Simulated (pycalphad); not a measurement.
Source of the numbers: pycalphad with the COST 507 light-alloy database (1999); pressure 1 atm. No gas phase is included, though pure Al would boil below 2777 °C. The database dates from 1999; later assessments differ in places, in temperatures and in the compounds included. Diffusion is slow at the low end, where real alloys seldom reach equilibrium.

Problem. How does the equilibrium phase assembly of Al-67.7W (at.%) change on cooling from 2777 °C to 277 °C?

Solution. 
```csv
T (°C),phases above,phases below
1652.5,BCC_A2 + LIQUID,AL2W + BCC_A2
1329.4,AL2W + BCC_A2,AL7W3 + BCC_A2
1306.9,AL7W3 + BCC_A2,AL77W23 + BCC_A2
1297.9,AL77W23 + BCC_A2,AL4W + BCC_A2
```
Changes were sought between steps of 100 K, so a narrower field can be missed. At the top of the range, 2777 °C, the alloy is not yet fully liquid: it holds LIQUID + BCC_A2.

Database names, with the compositions (at.%) that they take in these runs: AL2W: Al 67 W 33; AL4W: Al 80 W 20. BCC_A2 is bcc.
